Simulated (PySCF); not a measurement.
Gas-phase reaction: SnH₃Cl + Cl₂ + 2 SnCl₃ = 3 SnHCl₃

Computed with PySCF and rigid-rotor harmonic-oscillator thermochemistry at 1 bar. † marks an energy on the PBE0/def2-TZVP geometry and frequencies; other levels use their own. MP2 freezes the core. Open shells (unrestricted): SnCl₃ (multiplicity 2); the rest are closed-shell singlets. B3LYP is the form with VWN-RPA correlation. Sn: scalar-relativistic def2 core potential, no spin-orbit coupling. SnH₃Cl, SnCl₃, SnHCl₃: computed as isolated molecules; such fragments, hydroxides, amides, oligomers or adducts are transient or little studied in the gas. MP2 isn't extrapolated to the basis-set limit; its ΔH°(298 K) is -521.7 kJ in def2-SVP and -513.3 kJ in def2-TZVPP. The harmonic model lacks anharmonicity and excited electronic states, which grow with temperature; levels with a mode under 35 cm⁻¹ are left out. Soft modes under 120 cm⁻¹ make the harmonic entropy rough for SnCl₃, SnHCl₃.

```
level              ΔE electronic, kJ  ΔH°(298 K), kJ  ΔS°(298 K), J/K  ΔG°(2000 K), kJ
-----------------  -----------------  --------------  ---------------  ---------------
B3LYP/def2-TZVP†                -422            -417             -164             -112
HF/def2-TZVP†                   -459            -454             -164             -149
M06-2X/def2-TZVP†               -474            -469             -164             -164
MP2/def2-TZVPP†                 -518            -513             -164             -208
PBE/def2-SVP                    -427            -423             -167             -112
PBE0/def2-SVP†                  -467            -462             -164             -157
PBE0/def2-TZVP                  -455            -450             -164             -145
LDA/def2-TZVP†                  -457            -452             -164             -147
```
ΔH° is lowest at MP2/def2-TZVPP† and highest at B3LYP/def2-TZVP†. No reference value is set beside these.
